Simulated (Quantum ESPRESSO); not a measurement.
# Cs$_{2}$KInI$_{6}$: field gradients at the nuclei

```
Cs2InKI6
1.0
    0.00000     6.33857     6.33857
    6.33857     0.00000     6.33857
    6.33857     6.33857     0.00000
K Cs In I
1 2 1 6
Cartesian
  6.33857   6.33857   6.33857
  9.50785   9.50785   9.50785
  3.16928   3.16928   3.16928
  0.00000   0.00000   0.00000
  2.94490   6.33857   6.33857
  9.73223   6.33857   6.33857
  6.33857   2.94490   6.33857
  6.33857   9.73223   6.33857
  6.33857   6.33857   2.94490
  6.33857   6.33857   9.73223
```
The geometry is a computed Materials Project entry, not a measured one. It is Cs2KInI6 in Fm-3m; whether this form has been observed was not checked. Stability against distortions was not tested.

Principal values are ordered |Vxx| ≤ |Vyy| ≤ |Vzz|, η = (Vxx − Vyy)/Vzz, and C_Q = eQVzz/h is given by its size. Cores are frozen. I had no test against all-electron runs. Spin–orbit coupling is left out, a limit on I.

Quadrupole moments taken as inputs (sizes, barn, from the tables of PySCF and pymatgen): ³⁹K 0.0585, ¹³³Cs 0.00343, ¹¹⁵In 0.77, ¹²⁷I 0.696.

Task: What do the calculations give at each independent site (field gradients by PBE PAW (JTH datasets; density from pw.x of a modified build of Quantum ESPRESSO, gradients reconstructed from it by a script), 20 Ha, k-mesh 3×3×3 through Γ)?

Result: 
```csv
site,site symmetry,Vzz (10²¹ V/m²),η_Q,∣C_Q∣ (MHz)
K (atom 1),m-3m,0,–,0 (³⁹K)
"Cs (atoms 2, 3)",-43m,0,–,0 (¹³³Cs)
In (atom 4),m-3m,0,–,0 (¹¹⁵In)
"I (atoms 5, 6, 7, 8, 9, 10)",4mm,40.55,0.00,682 (¹²⁷I)
```
